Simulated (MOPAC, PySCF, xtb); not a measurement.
Stepwise substitution at one centre (Si Br-OH). All species are isolated molecules in the gas phase. One relaxed conformer stands for each flexible species; it need not be the lowest. Strings in code marks are SMILES.

Quantity: redistribution energy (mixed species minus the weighted end members), in kJ/mol. Semi-empirical values (MOPAC) are differences of heats of formation.

Level 1: B3LYP-D3(BJ)/def2-TZVP // PBE0-D4/def2-TZVP (PySCF)
Level 2: HF/3-21G // PBE0-D4/def2-TZVP (PySCF)
Level 3: GFN2-xTB (xtb)
Level 4: PM3 // PBE0-D4/def2-TZVP (MOPAC)

| species | level 1 | level 2 | level 3 | level 4 |
|---|---|---|---|---|
| 3 of 4 Br replaced by OH: `O[Si](O)(O)Br` | -2.14 | 17.06 | -34.58 | -29.75 |
| 1 of 4 Br replaced by OH: `O[Si](Br)(Br)Br` (H–O–Si–Br torsion 180°) | 2.64 | 14.55 | -20.49 | -20.42 |
| 2 of 4 Br replaced by OH: `Br[Si](O)(O)Br` (H–O–Si–Br torsion -66°, Br–Si–O–H torsion -46°) | 1.67 | 18.66 | -34.28 | -30.32 |
